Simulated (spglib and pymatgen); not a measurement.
Data:

```
CELL_PARAMETERS angstrom
      5.06221     0.00000     0.00000
      0.00000     6.03457     0.00000
     -4.49066     0.00000     9.85723
ATOMIC_POSITIONS crystal
  Yb 0.00000 0.34486 0.75000
  Yb 0.00000 0.65514 0.25000
  Cu 0.50000 0.71684 0.75000
  Cu 0.50000 0.28316 0.25000
  W  0.25068 0.16744 0.49536
  W  0.74932 0.83256 0.50464
  W  0.74932 0.16744 0.00464
  W  0.25068 0.83256 0.99536
  O  0.28297 0.33898 0.35875
  O  0.71703 0.66102 0.64125
  O  0.71703 0.33898 0.14125
  O  0.28297 0.66102 0.85875
  O  0.83487 0.90898 0.89343
  O  0.16513 0.09102 0.10657
  O  0.16513 0.90898 0.60657
  O  0.83487 0.09102 0.39343
  O  0.77507 0.62036 0.39241
  O  0.22493 0.37964 0.60759
  O  0.22493 0.62036 0.10759
  O  0.77507 0.37964 0.89241
  O  0.34284 0.11210 0.89867
  O  0.65716 0.88790 0.10133
  O  0.65716 0.11210 0.60133
  O  0.34284 0.88790 0.39867
```

Q: Reduce this cell to its standard setting and name the space group.

A: Monoclinic, point group 2/m, Pearson symbol mP24; the primitive cell holds 24 atoms. Sites, in one of the equivalent choices of origin:

Space group P2/c (No. 13); a = 5.0622 Å, b = 6.0346 Å, c = 10.8319 Å, α = 90.00°, β = 114.49°, γ = 90.00°

| atom | site | symmetry | x | y | z |
|---|---|---|---|---|---|
| Yb | 2e | 2 | 0.0000 | 0.6551 | 0.2500 |
| Cu | 2f | 2 | 0.5000 | 0.2832 | 0.2500 |
| W | 4g | 1 | 0.2507 | 0.1674 | 0.4954 |
| O | 4g | 1 | 0.2830 | 0.3390 | 0.3588 |
| O | 4g | 1 | 0.1651 | 0.0910 | 0.1066 |
| O | 4g | 1 | 0.2249 | 0.6204 | 0.1076 |
| O | 4g | 1 | 0.3428 | 0.1121 | 0.8987 |

Structure: Materials Project mp-16867, relaxed with DFT. Analysis: spglib and pymatgen, 0.01 Å.
